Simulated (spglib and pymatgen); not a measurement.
Space group C2/m (No. 12); a = 12.2551 Å, b = 5.7128 Å, c = 7.5131 Å, α = 90.00°, β = 108.06°, γ = 90.00°

```csv
atom,site,symmetry,x,y,z
Y,2d,2/m,0.0000,0.5000,0.5000
Y,4i,m,0.3152,0.5000,0.1782
Y,4i,m,0.1940,0.0000,0.3604
Mo,4g,2,0.0000,0.2833,0.0000
O,4i,m,0.0007,0.0000,0.1821
O,4i,m,0.4991,0.0000,0.2047
O,8j,1,0.1549,0.2478,0.5751
O,8j,1,0.1632,0.2446,0.0825
```

Describe the stacking of atomic layers parallel to (110) and the surface mesh of an ideal cut.

Surface mesh 6.761 Å × 7.513 Å, angle 106.3°, area 48.75 Å². The stacking repeats (up to a lateral shift) every 5.129 Å. Layers (atoms within 0.1 Å grouped), per mesh:

| layer | height (Å) | atoms | gap to next (Å) |
|---|---|---|---|
| 1 | 0.00 | Mo | 0.48 |
| 2 | 0.48 | Y2 | 0.52 |
| 3 | 1.01 | O2 | 0.45 |
| 4 | 1.45 | O2 | 0.45 |
| 5 | 1.90 | O2 | 0.52 |
| 6 | 2.42 | Y2 | 0.48 |
| 7 | 2.91 | Mo | 0.63 |
| 8 | 3.53 | O2 | 0.49 |
| 9 | 4.02 | O2 Y | 0.49 |
| 10 | 4.50 | O2 | 0.63 |

The structure is the DFT-relaxed one (GGA, GGA+U or r2SCAN) of Materials Project entry mp-18821. Worked out with spglib and pymatgen to 0.01 Å.
